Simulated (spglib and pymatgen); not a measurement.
Simulated powder pattern, Cu Kα, λ = 1.54184 Å (kinematic, ideal powder, no thermal factors, no anomalous dispersion; the 14 strongest lines at most, above 1 %, up to 2θ = 90°):

```tsv
2θ (°)	I/Imax (%)
22.29	99
31.73	100
39.12	94
45.48	50
51.21	45
56.52	40
66.28	29
70.88	22
75.35	18
79.74	30
84.06	9.8
88.36	11
```

Task: Pick the candidate that matches the pattern.
(A) Ba3(LiSn2)4, C2/m (No. 12), a = 18.7240 Å, b = 6.7343 Å, c = 6.8833 Å, α = γ = 90.00°, β = 98.29°
(B) LiNbF6, R-3, hexagonal axes (No. 148), a = b = 5.1146 Å, c = 13.6710 Å, α = β = 90.00°, γ = 120.00°
(C) BaLiF3, Pm-3m (No. 221), a = b = c = 3.9886 Å, α = β = γ = 90.00°
(D) LiScF4, I4₁/a, origin choice 1 (No. 88), a = b = 5.0576 Å, c = 10.1799 Å, α = β = γ = 90.00°

Result: C, BaLiF3, Pm-3m (No. 221), a = b = c = 3.9886 Å, α = β = γ = 90.00°

Other candidates: LiScF4, DFT-relaxed, Materials Project mp-559598; LiNbF6, DFT-relaxed, Materials Project mp-1078799; Ba3(LiSn2)4, DFT-relaxed, Materials Project mp-30254.

Structure: Materials Project mp-10250, relaxed with DFT. Worked out with spglib and pymatgen to 0.01 Å.
